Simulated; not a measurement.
# Structural relaxation of random alloy of the zinc-blende GaP-InP line, x = 0.625 (64 atoms), part 2 of 3

Aim: bring random alloy of the zinc-blende GaP-InP line, x = 0.625 (64 atoms) to a nearby minimum of the energy and see what moves.

Kohn-Sham DFT, PBE, PAW (set soft_2), plane waves.

The cell: 12 Ga, 32 P and 20 In. The host structure and its lattice constant were typed by rule, without a check against the phase diagram. Only the Γ point is sampled in the main run, in a cell whose shortest periodic width is 12 Å.

So far. Step 3 (Cell and atoms relaxed): The relaxation changed the energy by -45.2 meV/atom, and atoms moved by 0.12 Å r.m.s., 0.21 Å at most.

## 5. Single point at the relaxed geometry

One more single point at the end of the walk gives the fuller output and checks the residual forces.

input.yaml

```yaml
crystal:
  lattice:
    - [11.58359, 0.00053, 0.00039]
    - [0.00053, 11.58969, 0.0009]
    - [0.00039, 0.0009, 11.58377]
  atoms:
    - { symbol: Ga, position: [0.99602, 0.99683, 0.99723] }
    - { symbol: P, position: [0.11552, 0.11479, 0.118] }
    - { symbol: In, position: [0.99707, 0.25188, 0.24499] }
    - { symbol: P, position: [0.12444, 0.37547, 0.37412] }
    [... 54 atom lines left out ...]
    - { symbol: Ga, position: [0.50435, 0.75101, 0.75265] }
    - { symbol: P, position: [0.62798, 0.87312, 0.87612] }
    - { symbol: Ga, position: [0.75185, 0.5027, 0.75609] }
    - { symbol: P, position: [0.86701, 0.62085, 0.88237] }
    - { symbol: In, position: [0.74836, 0.74797, 0.50056] }
    - { symbol: P, position: [0.86652, 0.87978, 0.63218] }
kpoints:
  mp_grid: { grid: [1, 1, 1] }
hamiltonian:
  xc: pbe
scf:
  occupations: { method: fermi_dirac, width: 0.025 }
output:
  forces: true
  stress: true
  populations: true
  dos:
    method: { smearing: { sigma: 0.08 } }
    de: 0.05
    projected: { site_lists: { Ga: [Ga], In: [In], P: [P] } }
  eigenvalues: true
  write_density: true
  write_potential: true
  volumetric_format: npy
```

The run is started by

```
$ dft run input.yaml --threads 4 --pin off --max-ram 8192MiB --backend cpu --events-out ev --progress --plain --runs-dir out
```

Numbers of over 12 decimals in the logs are rounded to 6 here.

The log of the run:

```text
[...]
Crystal: 64 atoms, lattice volume = 1555.124 Å³
Basis set: ecut = 420 eV, 30551 PW (Γ), exchange–correlation on 160×160×160 points (8 copies of the dense FFT grid, shifted against one another)
Bands: 352, of which v1, the nominal top of the filled ones, is band 288 counted from 1 (287 counted from 0)
Symmetry: 1 space group operations
[...]
k-points: 1
[...]
SCF iter   1: F=—  HF=-181549.485281 eV  |F-HF|=—  |Δ(HF+E_count)|=         —  Δρ=1.30e-3  dr2=3.01e-2  ethr=1.77e-3  ⟨swp⟩=8.0  Hψ=1567  notcnv=0  defer=20
[...]
SCF iter   8: F=-181549.442172 eV  HF=-181549.442172 eV  |F-HF|=1.05e-8  |Δ(HF+E_count)|=   3.59e-7  Δρ=1.27e-6  dr2=4.97e-8  ethr=1.74e-11  ⟨swp⟩=24.0  Hψ=3410  notcnv=0
SCF 1 converged in 8 iterations: F = -181549.442172 eV  dr2 = 4.97e-8
[...]
SCF converged after 8 iterations
Free energy (F): -181549.442172 eV
[...]
Internal energy: -181549.442168 eV  (E = F + TS)
E sigma→0 (E₀):  -181549.442170 eV
Entropy (-TS):   -0.000004 eV (-0.000 meV/atom)
Fermi energy:    6.916647 eV
[...]
--- Forces (eV/Å), atoms counted from 1 ---
  atom   1  Ga    -0.00134376    -0.00063250     0.00119624
  atom   2  P      0.00067580    -0.00134487    -0.00007565
  atom   3  In     0.00199385     0.00239997     0.00062021
  atom   4  P     -0.00171507    -0.00063115    -0.00060158
  atom   5  In     0.00227365     0.00027447     0.00024511
  atom   6  P     -0.00022377    -0.00050245    -0.00101167
  atom   7  In    -0.00062283     0.00074520     0.00293612
  atom   8  P     -0.00119287    -0.00301460    -0.00267633
  atom   9  In     0.00155404     0.00171146    -0.00128965
  atom  10  P      0.00072060    -0.00193421     0.00134679
  atom  11  Ga     0.00080776     0.00139822     0.00071018
  atom  12  P      0.00032850     0.00013748    -0.00148694
  atom  13  In     0.00087348    -0.00204306    -0.00129658
  atom  14  P     -0.00214792     0.00073834    -0.00039198
[...]
atom  63  In    -0.00095044    -0.00057134    -0.00061638
  atom  64  P      0.00063086     0.00001773    -0.00111961
  max |Σ_I F_I| component: 1.52e-5 eV/Å
--- Stress (GPa, compression-positive) ---
       -0.000585       0.004342      -0.002061
        0.004342      -0.000979       0.001005
       -0.002061       0.001005      -0.002126
  P = ⅓ Tr σ = -0.0012 GPa (-0.012 kbar)
--- Band table (eV) ---
[...]
--- Löwdin populations: 64 sites ---
  site symbol       q [e]
     0     Ga     12.9207
     1      P      5.2194
     2     In     12.6815
[...]
63      P      5.2152
  spilling = 0.002419 (of n_electrons = 576.000000)
```

The job ended after 29 s (4 threads of Arm Neoverse V1, shared host; peak memory 1.9 GiB).

Read from the output:

| Property | Result |
| --- | --- |
| free energy | -181549.4422 eV |
| free energy per atom | -2836.7100 eV/atom |
| SCF cycles | 8 |
| pressure | -0.00123 GPa |
| r.m.s. force component | 0.00125 eV/Å |
| longest force | 0.00463 eV/Å |
| Fermi energy | 6.917 eV |
| gap (highest filled to lowest empty level) | 0.6544 eV |
| spilling of the projection | 0.002419 |

Löwdin charges by element (they lack the spilled electrons, 0.022 e an atom on average):

```csv
element,coordination,atoms,mean charge (e),spread,least,most
Ga,all,12,0.0878,0.0064,0.0785,0.0977
In,all,20,0.321,0.0051,0.307,0.329
P,all,32,-0.190,0.06,-0.283,-0.0477
```

Charge against the make-up of the first shell:

```csv
Ga neighbours of P,atoms,mean charge (e)
0,5,-0.283
1,12,-0.218
2,10,-0.16
3,4,-0.099
4,1,-0.048
```

States in the cell by windows of 1 eV, zero at the Fermi level; the larger projections on atomic orbitals stand beside the total:

```csv
from (eV),to (eV),total,P p,In p,Ga p,In s,P s,Ga s
-10,-9,18.1,0.0,3.1,2.0,0.0,12.0,0.0
-9,-7,0.0,0.0,0.0,0.0,0.0,0.0,0.0
-7,-6,20.5,9.2,1.0,0.7,3.6,0.4,5.5
-6,-5,28.5,12.7,1.3,1.1,8.4,2.5,2.3
-5,-4,1.1,0.5,0.1,0.0,0.3,0.1,0.0
-4,-3,59.0,34.1,9.6,7.2,3.4,2.6,1.3
-3,-2,13.0,8.8,2.5,1.5,0.0,0.0,0.0
-2,-1,63.8,48.3,9.3,5.2,0.0,0.0,0.0
-1,0,6.0,5.4,0.4,0.1,0.0,0.0,0.0
0,1,5.8,0.4,0.5,0.4,1.3,1.8,1.1
1,2,20.8,3.8,4.3,2.7,3.0,2.9,1.9
2,3,41.7,10.0,8.5,4.6,7.0,5.1,2.7
3,4,21.9,7.5,5.4,2.5,2.5,0.4,1.3
```

Between -15 and -10 eV lie 366 more states.

The levels nearest the highest filled one (over half full), pooled over k-points and spins:

```csv
level less the highest filled one (eV),occupation
-0.810,2
-0.802,2
-0.786,2
-0.0114,2
-0.0096,2
0,2
0.654,0
1.28,0
1.35,0
1.36,0
1.39,0
1.73,0
```

Valence density in the ac plane at fractional y = 0.247, with atoms of In and Ga within 0.2 Å of it. It is the smooth field of the valence electrons, not physical close to the nuclei.

Ten steps, logarithmic in the rise over the least value, from '0' (0 e/Å³) to '9' (27 e/Å³), each cell a mean:
```
000002467631000000000125775310000
000001234311000000000012343110000
000000011000000000000000111000000
111000000000001111110000000000111
531000000000012455320000000000135
962100000000013677531000000000259
742100000000012566521000000000147
211100000000001233210000000000112
001110000000000000000000000000000
000011112111000000000011121100000
000001355421000000000013554210000
000002478641000000000125776310000
000001467631000000000024665210000
000001133211000000000012332110000
000000000000000000000000000000000
111000000000001111100000000000111
432100000000012354310000000000134
763100000000013677521000000001257
753100000000013577521000000000257
431100000000001233210000000000123
110000000000000011100000000000001
000000111110000000000001111000000
000001245421000000000013453210000
000002477641000000000125776310000
```
Columns run along a (11.6 Å), rows up along c (11.6 Å). Atoms in or near the plane, at fractional coordinates: In at (0.00, 0.24), In at (0.25, 0.00), Ga at (0.99, 0.76), In at (0.25, 0.50), In at (0.50, 0.25), In at (0.75, 0.00), In at (0.50, 0.75), In at (0.75, 0.50).

Electrostatic potential energy in the ac plane at fractional y = 0.247, with atoms of In and Ga within 0.2 Å of it. With pseudopotentials it is smooth inside the atoms' cores, unlike the true potential.

Values in eV, 13 rows by 16 columns, each cell a mean:
```
 11  10   2 -23 -25   0   9  11  11  10   5 -21 -28  -4   9  10
  7   9   9   6   6   9   9   7   6   8   9   6   5   8   9   7
-12   3  10  10  10  10   5 -19 -27  -4   9  10  11  10   4 -11
-14   2  10  11  11  10   4 -25 -32  -7   9  11  11  10   4 -13
  6   8   8   9   9   9   8   4   2   7   9   9   8   9   9   6
 10  10   5 -13 -17   3   9  10  10  10   6 -13 -18   1   9  10
 11  10   1 -31 -34  -6   9  11  11  10   2 -29 -34  -8   9  11
 10  10   7  -3  -5   6   9  10  10  10   8  -2  -5   5   9  10
 -3   6   9  10  10  10   8  -1  -5   6   9  10  10   9   7  -1
-33  -5   9  11  11  10   2 -29 -34  -8   9  11  11  10   0 -31
-18   2   9  10  10  10   6 -13 -18   1   9  10  10  10   5 -15
  8   9   8   3   3   8   9   9   8   9   8   5   3   8   9   8
 11  10   1 -28 -30  -2   9  11  11  10   4 -24 -31  -6   9  10
```
Columns run along a (11.6 Å; values clipped at the 3rd and 97th percentile), rows up along c (11.6 Å). Atoms in or near the plane, at fractional coordinates: In at (0.00, 0.24), In at (0.25, 0.00), Ga at (0.99, 0.76), In at (0.25, 0.50), In at (0.50, 0.25), In at (0.75, 0.00), In at (0.50, 0.75), In at (0.75, 0.50).

Mean Löwdin charges: Ga +0.09, In +0.32, P -0.19 e. Charges this small depend on the projection, at times even in sign. The charge on P changes by +0.060 e for each Ga neighbour that takes the place of another kind, on average. The largest share in the top eV of filled states is P p (81 % of the projected weight), and in the lowest eV of empty states P s (30 % of the projected weight).

The surroundings of P60, whose charge lies farthest from its element's mean, nearest first, numbered as they follow in the input and with coordinates relative to it.

```csv
atom,x,y,z,distance (Å),bonds,Löwdin charge (e)
P60,0.00,0.00,0.00,0.00,4,-0.05
Ga33,-1.42,1.39,1.41,2.44,4,0.09
Ga45,1.42,1.44,-1.39,2.45,4,0.09
Ga59,-1.43,-1.42,-1.43,2.47,4,0.10
Ga55,1.42,-1.43,1.44,2.48,4,0.09
P64,2.76,0.08,-2.83,3.95,4,-0.22
P58,0.00,-2.87,-2.73,3.96,4,-0.16
P34,-0.08,2.85,2.77,3.97,4,-0.22
P24,-2.75,0.00,2.87,3.97,4,-0.16
P42,0.06,2.80,-2.83,3.98,4,-0.22
```

The column of bonds counts only the pairs P-In within 2.98 Å, P-Ga within 2.88 Å; other neighbours, such as metal atoms beside each other in a compound, aren't counted, and periodic images can show an atom twice.

## 6. K-mesh 2×2×2

Large cells are often run on few k-points; this run checks whether the reference had enough.

input.yaml: that of step 5 with these lines changed.

```diff
@@ -8,3 +8,3 @@
 kpoints:
-  mp_grid: { grid: [1, 1, 1] }
+  mp_grid: { grid: [2, 2, 2] }
 hamiltonian:
@@ -22,4 +22 @@
   eigenvalues: true
-  write_density: true
-  write_potential: true
-  volumetric_format: npy
```

The log of the run:

```text
[...]
Crystal: 64 atoms, lattice volume = 1555.124 Å³
Basis set: ecut = 420 eV, 30551 PW (Γ), exchange–correlation on 160×160×160 points (8 copies of the dense FFT grid, shifted against one another)
Bands: 352, of which v1, the nominal top of the filled ones, is band 288 counted from 1 (287 counted from 0)
Symmetry: 1 space group operations
[...]
k-points: 8
[...]
SCF iter   1: F=—  HF=-181553.557102 eV  |F-HF|=—  |Δ(HF+E_count)|=         —  Δρ=1.50e-3  dr2=8.21e-2  ethr=1.77e-3  ⟨swp⟩=7.8  Hψ=12538  notcnv=0  defer=82
[...]
SCF iter   7: F=—  HF=-181553.509387 eV  |F-HF|=—  |Δ(HF+E_count)|=   1.81e-4  Δρ=6.54e-6  dr2=1.18e-6  ethr=1.85e-9  ⟨swp⟩=3.0  Hψ=5136  notcnv=0  defer=454
SCF iter   8: F=-181553.509388 eV  HF=-181553.509388 eV  |F-HF|=4.88e-8  |Δ(HF+E_count)|=   1.06e-6  Δρ=1.76e-6  dr2=5.68e-8  ethr=1.74e-11  ⟨swp⟩=12.1  Hψ=16566  notcnv=0
SCF 1 converged in 8 iterations: F = -181553.509388 eV  dr2 = 5.68e-8
[...]
SCF converged after 8 iterations
Free energy (F): -181553.509388 eV
[...]
Internal energy: -181553.509387 eV  (E = F + TS)
E sigma→0 (E₀):  -181553.509387 eV
Entropy (-TS):   -0.000000 eV (-0.000 meV/atom)
Fermi energy:    6.877201 eV
[...]
Σ components = -181553.509388   (vs F -181553.509388, Δ=0.00e0)
--- Forces (eV/Å), atoms counted from 1 ---
  atom   1  Ga    -0.01063467     0.00419358     0.00027357
  atom   2  P     -0.00511384     0.00199469     0.01077842
  atom   3  In     0.00774973     0.00600561    -0.00463649
  atom   4  P     -0.00176747     0.00520139    -0.00051616
[...]
atom  64  P     -0.00067600    -0.01104086    -0.00396729
  max |Σ_I F_I| component: 9.32e-6 eV/Å
--- Stress (GPa, compression-positive) ---
       -0.138267       0.007210      -0.013643
        0.007210      -0.141242       0.002239
       -0.013643       0.002239      -0.139622
  P = ⅓ Tr σ = -0.1397 GPa (-1.397 kbar)
--- Band table (eV; the first three rows and the last of 8) ---
[...]
--- Löwdin populations: 64 sites ---
  site symbol       q [e]
     0     Ga     12.9385
     1      P      5.1976
     2     In     12.7021
[...]
63      P      5.1964
  spilling = 0.002495 (of n_electrons = 576.000000)
```

The job ended after 4.5 min (4 threads; peak memory 6.4 GiB; 17 min of CPU time).

The program notes that it cut back its work space to fit the memory limit.

Geometry and reference: those of the single point at the relaxed geometry.

Forces differ from those of the single point at the relaxed geometry by 8.9 meV/Å r.m.s.; the energy by -64 meV/atom, the pressure by -0.14 GPa and the gap by +0.014 eV. It took 4.5 min and 8 cycles; the reference's time can't be set against it, since the two runs asked for unlike analyses.

[end of part 2 of 3]

[Logs are printed without paths, hosts, clocks, repeated set-up lines and the standing remarks that a program may print on its own settings, such as how far it seeks lower states.]

[Hosts, paths, dates, database ids (printed as entryN), source tags and the programs' standing remarks are cut or masked in the printed files.]
